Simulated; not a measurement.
Dissociation curve of BH, singlet.

- CASSCF(4,5)/aug-cc-pVQZ
- RCCSD = CCSD on RHF/aug-cc-pVQZ, frozen core run with an electronic-structure code

The active space was taken from AVAS on the full valence shells. The lowest solution found at each distance is kept, so the active orbitals can change their character along the curve. Natural occupation numbers of the active orbitals and the T1 diagnostic of RCCSD:

```csv
R / Å,occupations,T1
0.99,1.99 1.84 0.08 0.08 0.01,0.013
1.05,1.99 1.84 0.08 0.08 0.01,0.013
1.13,1.99 1.84 0.08 0.08 0.01,0.014
1.18,1.98 1.85 0.08 0.08 0.02,0.014
1.22,1.98 1.85 0.08 0.08 0.02,0.014
1.24,1.98 1.85 0.08 0.08 0.02,0.014
1.27,1.98 1.85 0.08 0.08 0.02,0.014
1.32,1.98 1.85 0.08 0.08 0.02,0.014
1.38,1.97 1.85 0.07 0.07 0.03,0.015
1.44,1.97 1.85 0.07 0.07 0.03,0.015
1.53,1.96 1.85 0.07 0.07 0.04,0.016
1.66,1.95 1.85 0.07 0.07 0.06,0.018
1.89,1.92 1.84 0.10 0.07 0.07,0.025
2.08,1.90 1.83 0.14 0.07 0.07,0.034
2.20,1.89 1.80 0.18 0.06 0.06,0.042
2.48,1.89 1.71 0.28 0.06 0.06,0.066
2.73,1.89 1.61 0.39 0.06 0.06,0.092
3.02,1.89 1.47 0.53 0.06 0.06,—
3.39,1.89 1.32 0.68 0.06 0.06,—
```

A dash means that the run gave no value there, or that the column was ended at a point which the program doubted or which failed a test of continuity chosen for this set; such a test can also cut sound points.

The T1 diagnostic of CCSD on the restricted reference of RCCSD exceeds 0.045 at 2.48 to 4.96 Å.
